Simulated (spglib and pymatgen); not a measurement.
**ZrCoF6 structure problem**

Space group R-3, hexagonal axes (No. 148); a = 5.6079 Å, b = 5.6079 Å, c = 13.8554 Å, α = 90.00°, β = 90.00°, γ = 120.00°

```
atom  site  symmetry       x       y       z
----  ----  --------  ------  ------  ------
Zr      3b       -3.  0.0000  0.0000  0.5000
Co      3a       -3.  0.0000  0.0000  0.0000
F      18f         1  0.1067  0.3349  0.0828
```

Problem. Which reflections appear in the electron diffraction pattern down [111]?

Solution. one of each Friedel pair, out to 0.87 1/Å (kinematic intensities, thin crystal, no double diffraction; above 0.5 % of the strongest):

| hkl | g (1/Å) | d (Å) | I (%) |
|---|---|---|---|
| 0 1 -1 | 0.218 | 4.583 | 17 |
| 0 2 -2 | 0.436 | 2.292 | 4.5 |
| 3 -2 -1 | 0.550 | 1.820 | 24 |
| 3 -1 -2 | 0.564 | 1.774 | 100 |
| 3 -3 0 | 0.618 | 1.619 | 62 |
| 3 0 -3 | 0.655 | 1.528 | 1.4 |
| 0 3 -3 | 0.655 | 1.528 | 1.0 |
| 3 -4 1 | 0.746 | 1.341 | 17 |
| 3 1 -4 | 0.797 | 1.255 | 8.1 |
| 0 4 -4 | 0.873 | 1.146 | 49 |

Structure: Materials Project mp-556360, relaxed with DFT. Analysis: spglib and pymatgen, 0.01 Å.
